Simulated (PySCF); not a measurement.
Gas-phase reaction: 2 GaBr + 3 F2 ⇌ Ga2F6 + Br2

Computed with PySCF and rigid-rotor harmonic-oscillator thermochemistry at 1 bar. † marks an energy on the PBE0/def2-TZVP geometry and frequencies; other levels use their own. MP2 and CCSD(T) freeze the core. 6-31G* has spherical d functions here. All species are closed-shell singlets. Br, Ga: all electrons, no relativistic terms. Ga2F6: computed as isolated molecules; such fragments, hydroxides, amides, oligomers or adducts are transient or little studied in the gas. MP2 isn't extrapolated to the basis-set limit. CCSD(T) isn't extrapolated to the basis-set limit.

| level | ΔH°(298 K), kJ |
|---|---|
| BLYP/def2-TZVP† | -1670 |
| CCSD(T)/def2-SVP† | [?] |
| HF/6-31G* | -1955 |
| HF/def2-TZVP† | [?] |
| MP2/def2-SVP† | [?] |
| MP2/def2-TZVPP† | [?] |
| PBE/def2-TZVP† | -1719 |
| PBE0/def2-QZVP† | -1845 |
| PBE0/def2-SVP† | -1848 |

Task: Fill in the missing entries.

Result: 
- CCSD(T)/def2-SVP†, ΔH°(298 K), kJ: -1900
- HF/def2-TZVP†, ΔH°(298 K), kJ: -1989
- MP2/def2-SVP†, ΔH°(298 K), kJ: -2025
- MP2/def2-TZVPP†, ΔH°(298 K), kJ: -2016
